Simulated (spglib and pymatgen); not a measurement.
The cell below is in an arbitrary setting: basis, origin, orientation and order of atoms are not standard.

```
CELL_PARAMETERS angstrom
      0.00000    -8.05644     3.78614
      8.05644     8.05644    -3.78614
      0.00000     0.00000     3.78614
ATOMIC_POSITIONS crystal
  Cr 0.16194 0.50216 0.55242
  Cr 0.88830 0.72852 0.55242
  Cr 0.43558 0.00216 0.27878
  Cr 0.16194 0.22852 0.27878
  F  0.16194 0.96706 0.51732
  F  0.36538 0.46706 0.31388
  F  0.90698 0.73786 0.04308
  F  0.16194 0.23786 0.78812
  F  0.92588 0.01807 0.30439
  F  0.62042 0.21261 0.30439
  F  0.70346 0.51807 0.52681
  F  0.70346 0.75413 0.76287
  F  0.39800 0.25413 0.06833
  F  0.41690 0.99282 0.78812
  F  0.92588 0.47655 0.76287
  F  0.16194 0.49282 0.04308
  F  0.95850 0.26362 0.51732
  F  0.62042 0.97655 0.06833
  F  0.39800 0.71261 0.52681
  F  0.16194 0.76362 0.31388
```

Determine the space group and list the independent atoms.

Tetragonal, point group 4/mmm, Pearson symbol tP20; the primitive cell holds 20 atoms. Sites, in one of the equivalent choices of origin:

Space group P4₂/mnm (No. 136); a = 8.0564 Å, b = 8.0564 Å, c = 3.7861 Å, α = 90.00°, β = 90.00°, γ = 90.00°

```json
[
 {"atom": "Cr", "site": "4f", "symmetry": "m.2m", "x": "0.1368", "y": "0.1368", "z": "0.0000"},
 {"atom": "F", "site": "4g", "symmetry": "m.2m", "x": "0.3983", "y": "0.3983", "z": "0.5000"},
 {"atom": "F", "site": "4g", "symmetry": "m.2m", "x": "0.1275", "y": "0.1275", "z": "0.5000"},
 {"atom": "F", "site": "8i", "symmetry": "m..", "x": "0.1112", "y": "0.3473", "z": "0.0000"}
]
```

Structure: Materials Project mp-20488, relaxed with DFT. Analysis: spglib and pymatgen, 0.01 Å.
